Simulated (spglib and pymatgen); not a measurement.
The cell below is in an arbitrary setting: basis, origin, orientation and order of atoms are not standard.

```xyz
19
Lattice="-0.3069 0.3613 7.2550 0.0481 4.9527 -3.8876 -5.2888 0.0645 3.4160" Properties=species:S:1:pos:R:3 pbc="T T T"
Ca    -1.1734     1.6654     0.5768
Ca    -3.9473     4.3547     3.9685
Ca    -1.3269     1.8461     4.2043
Ca    -3.7938     4.1740     0.3410
H     -5.2815     3.1326     5.7944
H     -3.8946     1.7880     4.0985
H     -5.1424     0.6561     5.9236
H     -5.0380     2.8658     2.1750
H     -2.6611     0.6240     6.0302
H     -1.2314     4.2383     0.5714
H     -2.5977     0.5296     2.3946
H     -5.3822     0.7466     9.5520
H     -4.0480     1.9686     7.7261
H     -1.3743     4.4065     3.9496
H     -2.5603     3.0100     2.2726
H     -2.8002     3.1005     5.9010
Rh    -3.8178     1.6977     2.2848
Rh    -3.9713     1.8783     5.9123
Rh    -1.3029     4.3224     2.2605
```

Determine the space group and list the independent atoms.

Cubic, point group m-3m, Pearson symbol cI38; the primitive cell holds 19 atoms. Sites, in one of the equivalent choices of origin:

Space group Im-3m (No. 229); a = b = c = 7.2705 Å, α = β = γ = 90.00°

```json
[
 {"atom": "Ca", "site": "8c", "symmetry": ".-3m", "x": "0.2500", "y": "0.2500", "z": "0.2500"},
 {"atom": "H", "site": "12e", "symmetry": "4m.m", "x": "0.0000", "y": "0.0000", "z": "0.2672"},
 {"atom": "H", "site": "12d", "symmetry": "-4m.2", "x": "0.0000", "y": "0.2500", "z": "0.5000"},
 {"atom": "Rh", "site": "6b", "symmetry": "4/mm.m", "x": "0.0000", "y": "0.0000", "z": "0.5000"}
]
```

The structure is the DFT-relaxed one (GGA, GGA+U or r2SCAN) of Materials Project entry mp-697126. Worked out with spglib and pymatgen to 0.01 Å.
